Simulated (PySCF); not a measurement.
Gas-phase reaction: 3 C4H8 (trans-2-butene) + 2 H2 = 4 C3H7 (i-propyl)

Method: PySCF energies (xtb for GFN2) plus ideal-gas RRHO corrections (1 bar). The comparison is the NASA 1993 polynomial table, which mixes measured and estimated data. † marks an energy on the PBE0/def2-TZVP geometry and frequencies; other levels use their own. CCSD(T) freezes the core. 6-31G* has spherical d functions here. Open shells (unrestricted): C3H7 (i-propyl) (multiplicity 2); the rest are closed-shell singlets. GFN2 has no spin-polarisation term. CCSD(T) isn't extrapolated to the basis-set limit. The harmonic model lacks anharmonicity and excited electronic states, which grow with temperature; levels with a mode under 35 cm⁻¹ are left out. Internal rotation in C4H8 (trans-2-butene), C3H7 (i-propyl) is treated as a harmonic vibration of one conformer, which makes the entropy rough. The table's entry may be an old estimate for C4H8 (trans-2-butene), C3H7 (i-propyl) (not checked at source).

ΔH° and ΔS° at 298 K: table 406 kJ, 8 J/K; CCSD(T)/def2-SVP† 358 kJ, 39 J/K; GFN2-xTB 474 kJ, 54 J/K; HF/6-31G* 127 kJ, 23 J/K; M06-2X/def2-TZVP† 374 kJ, 39 J/K.

With the heat capacities included, give log10 K at 500, 1400, 1600, 1800, 2000 K for each.


| T (K) | table | CCSD(T)/def2-SVP† | GFN2-xTB | HF/6-31G* | M06-2X/def2-TZVP† |
|---|---|---|---|---|---|
| 500 | -42.3 | -35.4 | -46.8 | -12.2 | -37.1 |
| 1400 | -16.4 | -11.8 | -15.5 | -4.0 | -12.4 |
| 1600 | -14.6 | -10.1 | -13.3 | -3.5 | -10.6 |
| 1800 | -13.3 | -8.8 | -11.6 | -3.1 | -9.3 |
| 2000 | -12.2 | -7.8 | -10.2 | -2.7 | -8.2 |
Ten kJ in ΔG° is worth 1.04 decades in K at 500 K and 0.26 at 2000 K. Holding ΔH° and ΔS° at their 298 K values would give -10.2 (table), -7.3 (CCSD(T)/def2-SVP†), -9.5 (GFN2-xTB) at 2000 K.
